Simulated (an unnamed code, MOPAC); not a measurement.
Gas-phase reaction in SMILES: C(C)(C)C=O + 3 C (CH4) -> O=C (CH2O) + 3 CC (C2H6)

Wanted: bond separation energy (enthalpy at 298 K), in kcal/mol. Conventions: non-relativistic; 6-31G* and kin with 6d, 5d where marked; no spin-orbit coupling; no dispersion term unless named. Ab initio and DFT rows: single points at B3LYP-D3(BJ) geometries (unnamed code), with unscaled harmonic terms from B3LYP/6-31G* (unnamed code) at its own minima. Semi-empirical rows: MOPAC heats of formation at their own minima for 298 K.

| species | coefficient | E at PBE/6-31G* (unnamed code), Eh | E at wB97M-V/def2-TZVPD (unnamed code), Eh | H(298 K) - E, kcal/mol | heat of formation at AM1 (MOPAC), kcal/mol |
|---|---|---|---|---|---|
| CC(C)C=O | -1 | -232.15286 | -232.43759 | 75.61 | -52.73 |
| C (CH4) | -3 | -40.44431 | -40.49098 | 30.76 | -8.79 |
| C=O (CH2O) | +1 | -114.36658 | -114.50869 | 19.22 | -31.51 |
| CC (C2H6) | +3 | -79.69820 | -79.79204 | 49.98 | -17.44 |

Measured values: Active Thermochemical Tables 1.112 (ions: stationary electron), as tabulated in the package chemicals; CRC Handbook, as tabulated in the package chemicals; they hold spin-orbit and core effects, anharmonicity and other conformers.  Value to compare with, the measured value: 18.8 kcal/mol. 1 Eh = 627.5095 kcal/mol.

Problem. Work the quantity out at each level, and compare with the measured value.

Solution. 
- PBE/6-31G*: the sum of coefficient times E is 0.02461 Eh, or 15.44 kcal/mol; the thermal terms add 1.27. Result: 16.7 kcal/mol. Its error against the measured value is -2.1 kcal/mol.
- wB97M-V/def2-TZVPD: the sum of coefficient times E is 0.02572 Eh, or 16.14 kcal/mol; the thermal terms add 1.27. Result: 17.4 kcal/mol. Its error against the measured value is -1.4 kcal/mol.
- AM1: the sum of coefficient times heat of formation is -4.73 kcal/mol; it needs no thermal term. Its error against the measured value is -23.5 kcal/mol.
